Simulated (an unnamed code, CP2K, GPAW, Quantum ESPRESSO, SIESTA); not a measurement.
Code comparison for Li₂Se (P1, 3 atoms in the cell)

Relaxation of cell and atoms.

```xyz
3
Lattice="0.0000 3.0000 3.0000 3.0000 0.0000 3.0000 3.0000 3.0000 0.0000" Properties=species:S:1:pos:R:3 pbc="T T T"
Li     1.4803     1.4876     1.5221
Li     4.4936     4.5180     4.4626
Se     0.0261    -0.0057     0.0153
```

Shared settings, as the unnamed code writes them: kpoints.mp_grid.grid = 5 5 5; scf.occupations.method = fermi_dirac; scf.occupations.width = 0.02 eV. Potentials and cutoffs stand in the table.

```json
[
 {"code": "SIESTA", "model": "GGA PBE, numerical atomic orbitals DZP, PseudoDojo PBE standard norm-conserving potentials (rewritten from UPF to PSML)", "final volume (Å³/atom)": "18.40", "gap on the mesh (eV)": "3.362", "cutoff": "grid 400 Ry"},
 {"code": "Quantum ESPRESSO", "model": "PBE, SSSP 1.1.2 precision (PBE) pseudopotentials", "final volume (Å³/atom)": "18.06", "gap on the mesh (eV)": "3.230", "cutoff": "50 Ry"},
 {"code": "GPAW", "model": "PBE, GPAW PAW datasets PBE (gpaw-data 1.0.1)", "final volume (Å³/atom)": "18.24", "gap on the mesh (eV)": "3.215", "cutoff": "550 eV"},
 {"code": "CP2K", "model": "PBE, GPW, DZVP-MOLOPT-SR-GTH basis, GTH-PBE potentials (GTH_POTENTIALS)", "final volume (Å³/atom)": "18.28", "gap on the mesh (eV)": "3.310", "cutoff": "grid 400 Ry"},
 {"code": "unnamed code", "model": "PBE, default PAW files", "final volume (Å³/atom)": "18.06", "gap on the mesh (eV)": "3.238", "cutoff": "default"}
]
```

Gaps are read on the mesh.

The spread over the programs that give each value: final volume within 0.34 Å³/atom; gap on the mesh within 0.147 eV.

SIESTA and CP2K use small atom-centred bases, whose incompleteness enters pressures, forces and empty levels differently from a plane-wave cutoff. The programs treat the finite-basis stress differently while the cell relaxes: the unnamed code adds an estimate of it.

The starting cell has typed, rounded lattice constants, without a prior relaxation at this level. Its atoms were displaced at random from the sites of space group no. 225.

Keys are those of the unnamed code.
